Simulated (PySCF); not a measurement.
Gas-phase reaction: 3 C2H6 ⇌ 2 C3H8 + H2

Energies from PySCF, thermal terms from the rigid-rotor harmonic-oscillator model, ideal gas at 1 bar. The comparison is the NASA 1993 polynomial table, which mixes measured and estimated data. † marks an energy on the PBE0/def2-TZVP geometry and frequencies; other levels use their own. 6-31G* has spherical d functions here. All species are closed-shell singlets.

HF/6-31G* gives ΔH°(298 K) = 66.6 kJ.

Question: What does ωB97M-V/def2-TZVP† give, and where does the table lie?

Answer: ωB97M-V/def2-TZVP†: 43.6 kJ. Table: 42.2 kJ.
